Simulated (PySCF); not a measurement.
C₂H₃ClO₂Si, SMILES Cl[SiH]1OC=CO1. Atoms are numbered in the order given.

```xyz
9

Cl     2.0250    -0.4504     0.0000
Si     0.2908     0.6566     0.0000
O     -0.7485     0.2051     1.2483
C     -1.8360    -0.4311     0.6708
C     -1.8360    -0.4311    -0.6708
O     -0.7485     0.2051    -1.2483
H      0.6490     2.0822     0.0000
H     -2.5690    -0.8636     1.3494
H     -2.5690    -0.8636    -1.3494
```

Coordinates come from a B3LYP-D3(BJ)/def2-SVP optimisation. This is a generated structure with no PubChem entry under its InChIKey; it may be hypothetical.

Two levels are set side by side: PBE/pcSseg-1 (PySCF) and PBE0/pcSseg-1 (PySCF). GIAO shifts against H2O (¹⁷O), HCl (³⁵Cl), TMS (²⁹Si), TMS (¹H), TMS (¹³C) at the same level; non-relativistic, no solvent, atoms listed together averaged. Without spin–orbit terms, shifts of atoms bonded to Cl or Br come out too high at both levels. Differences are taken from unrounded values.

| quantity | PBE0 |
|---|---|
| δ(³⁵Cl) of Cl1 (ppm) | 124.6 |
| δ(²⁹Si) of Si2 (ppm) | -1.0 |
| δ(¹⁷O) of O3, O6 (ppm) | 136.0 |
| δ(¹³C) of C4, C5 (ppm) | 141.9 |
| δ(¹H) of H7 (ppm) | 6.07 |
| δ(¹H) of H8, H9 (ppm) | 7.08 |

**Question.** What does PBE give, and how far is it from PBE0? (An estimate is asked for; the answer gives what the named calculation found.)

**Answer.** 
```tsv
quantity	PBE	PBE minus PBE0
δ(³⁵Cl) of Cl1 (ppm)	151.6	27.0
δ(²⁹Si) of Si2 (ppm)	-0.4	0.5
δ(¹⁷O) of O3, O6 (ppm)	155.3	19.3
δ(¹³C) of C4, C5 (ppm)	140.3	-1.6
δ(¹H) of H7 (ppm)	6.39	0.32
δ(¹H) of H8, H9 (ppm)	7.03	-0.04
```

Rough cost on one machine, each run with all the roots and properties that it gave: PBE0 against PBE within a factor of 2.
